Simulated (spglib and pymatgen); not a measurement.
An unreduced description of a crystal follows.

```
TmMn6(Sn2Ge)2
1.0
   -2.66902     4.62287     0.00000
    5.33803     0.00000     8.64125
    0.00000     0.00000    -8.64125
Ge Mn Sn Tm
2 6 4 1
Cartesian
  3.58422   2.43339   0.73969
  0.91523   0.89245   0.73978
  2.24971   1.66294  -1.27026
 -1.75381   3.97437  -5.89143
 -0.41930   1.66294  -5.89143
 -1.75381   3.97437  -1.27026
 -0.41930   1.66294  -1.27026
  2.24971   1.66294   2.74982
  0.91520   3.97437  -2.14571
  0.91523   0.89245  -3.58085
  3.58422   2.43339   5.06032
  0.91520   3.97437   3.62526
  0.91520   3.97437   0.73978
```

Problem. Find the space group, the conventional cell and the occupied Wyckoff positions.

Solution. Hexagonal, point group 6/mmm, Pearson symbol hP13; the primitive cell holds 13 atoms. Sites, in one of the equivalent choices of origin:

Space group P6/mmm (No. 191); a = b = 5.3380 Å, c = 8.6412 Å, α = β = 90.00°, γ = 120.00°

```csv
atom,site,symmetry,x,y,z
Tm,1a,6/mmm,0.0000,0.0000,0.0000
Mn,6i,2mm,0.5000,0.5000,0.2326
Sn,2d,-6m2,0.3333,0.6667,0.5000
Sn,2e,6mm,0.0000,0.0000,0.3339
Ge,2c,-6m2,0.3333,0.6667,0.0000
```

The structure is the DFT-relaxed one (GGA, GGA+U or r2SCAN) of Materials Project entry mp-1207690. By spglib and pymatgen, symprec 0.01 Å.
